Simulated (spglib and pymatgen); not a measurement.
Space group Cm (No. 8); a = 14.7424 Å, b = 4.4775 Å, c = 6.2718 Å, α = 90.00°, β = 115.18°, γ = 90.00°

| atom | site | symmetry | x | y | z |
|---|---|---|---|---|---|
| Mn | 2a | m | 0.3369 | 0.0000 | 0.3373 |
| In | 2a | m | 0.1646 | 0.5000 | 0.6540 |
| Cu | 2a | m | 0.4988 | 0.5000 | 0.0068 |
| Te | 2a | m | 0.4932 | 0.0000 | 0.2185 |
| Te | 2a | m | 0.3454 | 0.5000 | 0.5944 |
| Te | 2a | m | 0.1612 | 0.0000 | 0.9390 |

### Question
List the strongest reflections for Cu Kα radiation (λ = 1.54184 Å).

### Answer
Simulated powder pattern, Cu Kα, λ = 1.54184 Å (kinematic, ideal powder, no thermal factors, no anomalous dispersion; the 30 strongest lines at most, above 1 %, up to 2θ = 90°):

```csv
2θ (°),d (Å),I/Imax (%),hkl
24.43,3.644,100,(-1 1 1)
24.54,3.628,93,(-4 0 1)+(201)
26.73,3.335,2.6,(400)
27.90,3.198,5.3,(-3 1 1)+(111)
28.28,3.155,5.1,(310)
31.52,2.838,3.8,(002)+(-4 0 2)
36.52,2.460,4.4,(-5 1 1)+(311)
40.28,2.239,25,(020)
40.56,2.224,92,(-5 1 2)+(112)
40.57,2.224,23,(600)
47.74,1.905,30,(-4 2 1)+(221)
47.93,1.898,29,(511)+(-7 1 1)
48.03,1.894,13,(-3 1 3)
48.09,1.892,14,(003)+(-6 0 3)
58.50,1.578,15,(620)
58.90,1.568,6.5,(-4 0 4)
64.14,1.452,6.4,(-1 3 1)
64.48,1.445,12,(023)+(-6 2 3)
64.60,1.443,5.1,(-10 0 1)+(801)
64.64,1.442,9.5,(-9 1 3)+(313)
73.42,1.290,15,(-5 3 2)+(132)
73.78,1.284,6.5,(-4 2 4)
73.80,1.284,13,(-11 1 2)+(712)
73.97,1.281,6.0,(-10 0 4)+(204)
78.71,1.216,6.6,(531)+(-7 3 1)
78.79,1.215,2.9,(-3 3 3)
78.95,1.213,5.6,(-10 2 1)+(821)
79.21,1.209,2.7,(603)+(-12 0 3)
79.32,1.208,2.7,(-5 1 5)
87.77,1.112,7.9,(-10 2 4)+(224)
```

Structure: Materials Project mp-1221781, relaxed with DFT. Worked out with spglib and pymatgen to 0.01 Å.
